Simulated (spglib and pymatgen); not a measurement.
## Sm2Ga12Pd: one structure

```
CELL_PARAMETERS angstrom
      6.06926     0.00000     0.00000
      0.00000     6.06926     0.00000
      0.00000     0.00000    15.70289
ATOMIC_POSITIONS crystal
  Sm 0.50000 0.00000 0.25050
  Sm 0.00000 0.50000 0.25050
  Sm 0.50000 0.00000 0.74950
  Sm 0.00000 0.50000 0.74950
  Ga 0.00000 0.00000 0.18775
  Ga 0.00000 0.00000 0.81225
  Ga 0.50000 0.50000 0.81225
  Ga 0.50000 0.50000 0.18775
  Ga 0.00000 0.00000 0.34313
  Ga 0.00000 0.00000 0.65687
  Ga 0.50000 0.50000 0.65687
  Ga 0.50000 0.50000 0.34313
  Ga 0.25080 0.75080 0.91059
  Ga 0.24920 0.25080 0.91059
  Ga 0.74920 0.24920 0.91059
  Ga 0.75080 0.74920 0.91059
  Ga 0.25080 0.24920 0.08941
  Ga 0.24920 0.74920 0.08941
  Ga 0.74920 0.75080 0.08941
  Ga 0.75080 0.25080 0.08941
  Ga 0.32822 0.82822 0.42918
  Ga 0.17178 0.32822 0.42918
  Ga 0.67178 0.17178 0.42918
  Ga 0.82822 0.67178 0.42918
  Ga 0.32822 0.17178 0.57082
  Ga 0.17178 0.67178 0.57082
  Ga 0.67178 0.82822 0.57082
  Ga 0.82822 0.32822 0.57082
  Pd 0.50000 0.00000 0.00000
  Pd 0.00000 0.50000 0.00000
```

Convert this structure to an XYZ file.


```xyz
30
Lattice="6.0693 0.0000 0.0000 0.0000 6.0693 0.0000 0.0000 0.0000 15.7029" Properties=species:S:1:pos:R:3 pbc="T T T"
Sm     3.0346     0.0000     3.9336
Sm     0.0000     3.0346     3.9336
Sm     3.0346     0.0000    11.7693
Sm     0.0000     3.0346    11.7693
Ga     0.0000     0.0000     2.9482
Ga     0.0000     0.0000    12.7547
Ga     3.0346     3.0346    12.7547
Ga     3.0346     3.0346     2.9482
Ga     0.0000     0.0000     5.3881
Ga     0.0000     0.0000    10.3148
Ga     3.0346     3.0346    10.3148
Ga     3.0346     3.0346     5.3881
Ga     1.5222     4.5568    14.2989
Ga     1.5125     1.5222    14.2989
Ga     4.5471     1.5125    14.2989
Ga     4.5568     4.5471    14.2989
Ga     1.5222     1.5125     1.4040
Ga     1.5125     4.5471     1.4040
Ga     4.5471     4.5568     1.4040
Ga     4.5568     1.5222     1.4040
Ga     1.9921     5.0267     6.7394
Ga     1.0426     1.9921     6.7394
Ga     4.0772     1.0426     6.7394
Ga     5.0267     4.0772     6.7394
Ga     1.9921     1.0426     8.9635
Ga     1.0426     4.0772     8.9635
Ga     4.0772     5.0267     8.9635
Ga     5.0267     1.9921     8.9635
Pd     3.0346     0.0000     0.0000
Pd     0.0000     3.0346     0.0000
```

Coordinates from mp-1193493 of the Materials Project (computed, not measured). (spglib and pymatgen; tolerance 0.01 Å.)
